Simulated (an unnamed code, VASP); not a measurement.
## Cross-check of KBaLaWO6 between VASP and the unnamed code

Wanted: the spread between two codes on one cell, functional and k mesh. The cell is taken from a series of runs on this material, whose earlier steps may have relaxed, scaled, displaced or heated it; both programs get it as it stands.

Program: the unnamed code. Level of theory: plane waves, with VASP 6.6.1 beside it; PBE, DFT+U. Results are calculated unless marked as measured.

### Step 1. The starting structure

It takes space group F-43m (No. 216, cubic). Conventional cell: a = 8.689 Å, b = 8.689 Å, c = 8.689 Å, α = 90.00°, β = 90.00°, γ = 90.00°. K has 12 O at 3.08 Å nearest. Ba has 12 O at 3.08 Å nearest. Nearest to La lie 6 O at 2.39 Å. W has 6 O at 1.96 Å nearest. Nearest to O lie 1 W at 1.96 Å and 1 La at 2.39 Å and 2 K at 3.08 Å and 2 Ba at 3.08 Å. Farther neighbours and most contacts between anions are not listed.

### Step 2. The unnamed code: G0W0 gap, PBE, DFT+U

The unnamed code runs on its PAW soft_1 files.

Quasiparticle shifts depend on high empty states and on the cores, so they are the hardest test of two PAW sets.

File input.yaml:

```yaml
crystal:
  lattice:
    - [0.0, 4.34454689, 4.34454689]
    - [4.34454689, 0.0, 4.34454689]
    - [4.34454689, 4.34454689, 0.0]
  atoms:
    - { symbol: K, position: [0.25, 0.25, 0.25] }
    - { symbol: Ba, position: [0.75, 0.75, 0.75] }
    - { symbol: La, position: [0.0, 0.0, 0.0] }
    - { symbol: W, position: [0.5, 0.5, 0.5] }
    - { symbol: O, position: [0.72548586, 0.27451414, 0.27451414] }
    - { symbol: O, position: [0.27451414, 0.72548586, 0.72548586] }
    - { symbol: O, position: [0.72548586, 0.72548586, 0.27451414] }
    - { symbol: O, position: [0.27451414, 0.27451414, 0.72548586] }
    - { symbol: O, position: [0.27451414, 0.72548586, 0.27451414] }
    - { symbol: O, position: [0.72548586, 0.27451414, 0.72548586] }
kpoints:
  mp_grid: { grid: [2, 2, 2] }
hamiltonian:
  xc: pbe
  hubbard:
    projectors: ortho-atomic
    sites: [{ species: La, l: f, u_eff: 2.0 }]
  pseudopotentials: { kind: paw, paw: { folder: soft_1 } }
scf:
  occupations: { method: fixed }
gw:
  n_empty_bands: 684
  ecut_chi: 150.0
  qp_bands: [v3, c3]
  qp_kpoints: band_edges
  screening: { model: contour_deformation }
```

On the command line:

```bash
> dft run input.yaml --threads 2 --pin off --max-ram 92160MiB --backend cuda --events-out ev --progress --plain --runs-dir out --devices 1 --max-vram 13GiB
```

Numbers of over 12 decimals in the logs are rounded to 6 here.

Log:

```text
GPUs: using 1 of 1 available (devices: 1).
Engine: dft, x86_64-unknown-linux-gnu
Pseudopotentials: kind: paw
Pseudopotential: K, paw, valence charge 9, recommended cutoff 420 eV (normal), soft_1/K.paw
Pseudopotential: Ba, paw, valence charge 10, recommended cutoff 420 eV (normal), soft_1/Ba.paw
Pseudopotential: La, paw, valence charge 11, recommended cutoff 420 eV (normal), soft_1/La.paw
Pseudopotential: W, paw, valence charge 14, recommended cutoff 420 eV (normal), soft_1/W.paw
Pseudopotential: O, paw, valence charge 6, recommended cutoff 420 eV (normal), soft_1/O.paw
Functional definition: PBE
  parameter kappa = 0.804
  parameter beta = 0.066725
  exchange = pbe_x(kappa = kappa, mu = beta*pi^2/3)
  correlation = pbe_c(beta = beta)
device memory: the entry about to start is reckoned to put 2.4 GiB on a device that reports 42.6 GiB free (of which the cap on the GPU budget leaves the run 13.0 GiB)
GPU FFT provider: cuFFT
GPU libraries: cuBLAS 13.8.2, cuFFT 12.4.0, cuSOLVER 12.3.4
Crystal: 10 atoms, lattice volume = 164.007 Å³
Basis set: ecut = 420 eV, 3143 PW (Γ)
Bands: 50, of which v1, the nominal top of the filled ones, is band 40 counted from 1 (39 counted from 0)
Symmetry: 24 space group operations
Space group: F-43m (ITA 216), of the structure as read, at distance tolerance 5.5e-5 Å
k-points: 3 of 8
Non-local potential: K, projectors of the file, l = 0: 3, l = 1: 2, l = 2: 2
Non-local potential: Ba, projectors of the file, l = 0: 3, l = 1: 2, l = 2: 2, l = 3: 2
Non-local potential: La, projectors of the file, l = 0: 3, l = 1: 2, l = 2: 2, l = 3: 3
Non-local potential: W, projectors of the file, l = 0: 3, l = 1: 2, l = 2: 2, l = 3: 1
Non-local potential: O, projectors of the file, l = 0: 2, l = 1: 2, l = 2: 1
PAW form: soft (Blöchl's): semilocal exchange-correlation on the pseudo side does not see the compensation charge
PAW one-centre angular grid: K, 110 points (default); XC on 64 Gauss nodes
PAW one-centre angular grid: Ba, 194 points (default); XC on 64 Gauss nodes
PAW one-centre angular grid: La, 590 points (default); XC on 64 Gauss nodes
PAW one-centre angular grid: W, 590 points (default); XC on 64 Gauss nodes
PAW one-centre angular grid: O, 110 points (default); XC on 64 Gauss nodes
Initial density: superposition of atomic densities (chi_scale 0.1, normalization cell, long waves of neutral atoms under a Hubbard term (reshape's long-wave potential 0.02 eV rms, cloud 2.81 Å wide))
Initial wavefunctions: pseudopotential atomic-orbital guess
GPU buffer pool allocated for 91125 grid points (all kernels)
GPU transforms: local potential and band sums: pruned to the plane-wave sphere, on 45×45×45
Functional: x = pbe(κ = 0.804, μ = 0.219515), c = pbe(β = 0.066725)
SCF iter   1: F=—  HF=-27548.258551 eV  |F-HF|=—  |Δ(HF+E_count)|=         —  Δρ=8.44e-2  dr2=3.90e1  ethr=3.10e-3  ⟨swp⟩=4.0  Hψ=467  notcnv=0  defer=15
preconditioner: auto → Resta (q_TF=auto, 2.421 Å⁻¹)  ε∞=5.7  [insulator: Δε(μ)=2.194 eV  Ē_g=10.844 eV  n_scr=50 (ndim 8)  ℏωp=23.6 eV  f_vac=0.000  ε∞_Penn≈5.7]
SCF iter   2: F=—  HF=-27540.131912 eV  |F-HF|=—  |Δ(HF+E_count)|=    8.13e0  Δρ=3.17e-2  dr2=2.96e0  ethr=3.10e-3  ⟨swp⟩=3.7  Hψ=367  notcnv=0  defer=22
SCF iter   3: F=—  HF=-27539.697988 eV  |F-HF|=—  |Δ(HF+E_count)|=   4.34e-1  Δρ=1.79e-2  dr2=4.62e-1  ethr=3.10e-3  ⟨swp⟩=3.3  Hψ=220  notcnv=0  defer=22
SCF iter   4: F=—  HF=-27539.661269 eV  |F-HF|=—  |Δ(HF+E_count)|=   3.67e-2  Δρ=9.73e-3  dr2=1.74e-1  ethr=5.78e-4  ⟨swp⟩=2.0  Hψ=246  notcnv=0  defer=21
SCF iter   5: F=—  HF=-27539.653349 eV  |F-HF|=—  |Δ(HF+E_count)|=   7.92e-3  Δρ=2.43e-3  dr2=1.02e-2  ethr=2.17e-4  ⟨swp⟩=2.3  Hψ=202  notcnv=0  defer=22
SCF iter   6: F=—  HF=-27539.660901 eV  |F-HF|=—  |Δ(HF+E_count)|=   7.55e-3  Δρ=7.12e-4  dr2=1.01e-3  ethr=1.27e-5  ⟨swp⟩=2.7  Hψ=250  notcnv=0  defer=22
SCF iter   7: F=—  HF=-27539.661807 eV  |F-HF|=—  |Δ(HF+E_count)|=   9.06e-4  Δρ=1.37e-4  dr2=6.66e-5  ethr=1.26e-6  ⟨swp⟩=2.0  Hψ=251  notcnv=0  defer=21
SCF iter   8: F=—  HF=-27539.661860 eV  |F-HF|=—  |Δ(HF+E_count)|=   5.26e-5  Δρ=4.57e-5  dr2=7.86e-6  ethr=8.33e-8  ⟨swp⟩=2.0  Hψ=217  notcnv=0  defer=21
SCF iter   9: F=—  HF=-27539.661860 eV  |F-HF|=—  |Δ(HF+E_count)|=   1.36e-7  Δρ=1.20e-5  dr2=4.71e-7  ethr=9.82e-9  ⟨swp⟩=2.0  Hψ=218  notcnv=0  defer=21
SCF iter  10: F=-27539.661860 eV  HF=-27539.661860 eV  |F-HF|=6.40e-9  |Δ(HF+E_count)|=   3.47e-8  Δρ=2.85e-6  dr2=2.62e-8  ethr=1.25e-10  ⟨swp⟩=13.7  Hψ=761  notcnv=0
SCF 1 converged in 10 iterations: F = -27539.661860 eV  dr2 = 2.62e-8
  greatest PAW one-centre occupation: 1.000 electrons in one spin orbital (limit 2), on the W atom at site 3 (counted from 0), in its partial waves of l = 0
device memory: the entry about to start is reckoned to put 3.0 GiB on a device that reports 42.3 GiB free (of which the cap on the GPU budget leaves the run 13.0 GiB)
NSCF: frozen V_eff on 3 k-points
the band table was solved once the SCF had ended and its energy, with any forces and stress, was formed, with the checks that follow a solve (438 applications of the Hamiltonian). They found nothing against the state; the energy, forces and stress were not computed again (output.eigenvalues in the input reference)
device memory: the entry about to start is reckoned to put 4.1 GiB on a device that reports 42.3 GiB free (of which the cap on the GPU budget leaves the run 13.0 GiB)
NSCF: frozen V_eff on 3 k-points
G₀W₀ screening: q 1/3
[... further progress lines ...]
device memory: the entry about to start is reckoned to put 1.1 GiB on a device that reports 50.9 GiB free (of which the cap on the GPU budget leaves the run 13.0 GiB)
NSCF: frozen V_eff on 1 k-points
device memory: the entry about to start is reckoned to put 1.1 GiB on a device that reports 50.9 GiB free (of which the cap on the GPU budget leaves the run 13.0 GiB)
NSCF: frozen V_eff on 1 k-points
SCF converged after 10 iterations
Free energy (F): -27539.661860 eV
Harris-Foulkes:  -27539.661860 eV  (|F-HF|=6.40e-9)
Internal energy: -27539.661860 eV  (E = F + TS)
E sigma→0 (E₀):  -27539.661860 eV
Fermi energy:    7.851041 eV
--- Per-component energies (eV) ---
  E_band       = -404.966333
  E_kinetic    = 2023.721428
  E_local      = -4630.415404  (includes V_loc(G=0)·N_el)
  E_nonlocal   = 479.960461
  E_hartree    = 1751.176875
  E_xc         = -1174.347885
  E_vxc        = -1218.308479  (∫ρ·V_xc dr)
  E_hubbard    = 0.342262  (on-site DFT+U / exact-exchange correction)
  E_vhub       = 0.329932  (the Hubbard potential's part of the band-sum identity)
  E_paw        = -20944.925897  (= ΣΔE_a)
  E_vpaw       = -562.613320  (= ΣTr[D̂ρ^β])
  E_aug_tail   = 0.004696  (compensation charges beyond the density's cutoff)
  E_ewald      = -5045.178396
  E_smearing   = -0.000000  (= −TS)
  E_closure    = 0.000000  (closes the sum)
  Σ components = -27539.661860   (vs F -27539.661860, Δ=0.00e0)
--- Band table (eV) ---
  k-point 0: bands = [... 36 lower, 7.3290, 7.8510, 7.8510, 7.8510, 10.4408, 10.4408, 10.4408, 12.8341, ... 6 higher]
  k-point 1: bands = [... 36 lower, 7.0963, 7.5020, 7.5020, 7.5813, 11.1867, 11.2379, 11.2379, 13.3677, ... 6 higher]
  k-point 2: bands = [... 36 lower, 7.2687, 7.3650, 7.3650, 7.8198, 10.2969, 11.6715, 11.6715, 13.4287, ... 6 higher]
Occupation matrices written to <dir>
--- G₀W₀: contour deformation, 7 samples at zero and on the imaginary axis and 1 off it, 8 q-points, 684 empty bands' worth ---
  eigenvalues of the whole cell's RPA ε∞ on this k-mesh (on a slab, of 1 + 4πα/V) = 4.9335, 4.9335, 4.9335; static W/v taken at q = 0 is 0.202694
  bands read: the sum over 724 bands ends inside a degenerate multiplet in 2 slots, whose members it reads at an even weight; the widest, k=0: bands 724 to 725 (counted from 1) at 1/2 each
  gw.qp_kpoints: band_edges: 3 of 3 stored k-points solved, in 1 pass; an edge of the gap read off the rows below is read off those points alone
    ik  band        ε_KS         Σx   Σc(E_QP)       V_xc       Z   E_QP_lin       E_QP  E_QP is
     0    38      7.8510   -25.5861     4.6175   -20.4195  0.7165     7.2959     7.3019  root
     0    39      7.8510   -25.5861     4.6175   -20.4195  0.7165     7.2959     7.3019  root
     0    40      7.8510   -25.5861     4.6175   -20.4195  0.7165     7.2959     7.3019  root
     0    41     10.4408   -12.8319    -4.3402   -17.8103  0.7812    11.0844    11.0790  root
     0    42     10.4408   -12.8319    -4.3402   -17.8103  0.7812    11.0844    11.0790  root
     0    43     10.4408   -12.8319    -4.3402   -17.8103  0.7812    11.0844    11.0790  root
     1    38      7.5020   -24.8720     4.5515   -19.7214  0.7166     6.8952     6.9029  root
     1    39      7.5020   -24.8720     4.5515   -19.7214  0.7166     6.8952     6.9029  root
     1    40      7.5813   -25.1579     4.6370   -19.9324  0.7145     6.9853     6.9927  root
     1    41     11.1867   -15.0663    -4.6436   -20.5261  0.7629    12.0133    12.0028  root
     1    42     11.2379   -15.0782    -4.5804   -20.5016  0.7618    12.0922    12.0809  root
     1    43     11.2379   -15.0782    -4.5804   -20.5016  0.7618    12.0922    12.0809  root
     2    38      7.3650   -26.2844     4.3713   -21.3095  0.7332     6.7543     6.7614  root
     2    39      7.3650   -26.2844     4.3713   -21.3095  0.7332     6.7543     6.7614  root
     2    40      7.8198   -25.4711     4.5974   -20.3204  0.7167     7.2602     7.2664  root
     2    41     10.2969   -12.5816    -4.5186   -17.7287  0.7840    10.9308    10.9254  root
     2    42     11.6715   -16.5482    -4.5553   -21.9788  0.7481    12.5600    12.5468  root
     2    43     11.6715   -16.5482    -4.5553   -21.9788  0.7481    12.5600    12.5468  root
```

Elapsed: 16 s, on 1 × NVIDIA H100 80GB HBM3 (shared by up to 6 runs) with 2 threads of AMD EPYC 7R13 (Zen 3), shared host; peak memory 1.5 GiB.

(Part 1 of 2 ends here.)

[Lines on the potential files, build, host, timing and source positions are cut from VASP's logs without a mark.]

[Logs are printed without paths, hosts, clocks, repeated set-up lines and the standing remarks that a program may print on its own settings, such as how far it seeks lower states.]

[Hosts, paths, dates, database ids (printed as entryN), source tags and the programs' standing remarks are cut or masked in the printed files.]

[VASP runs that did not converge can be left out without a line of their own.]
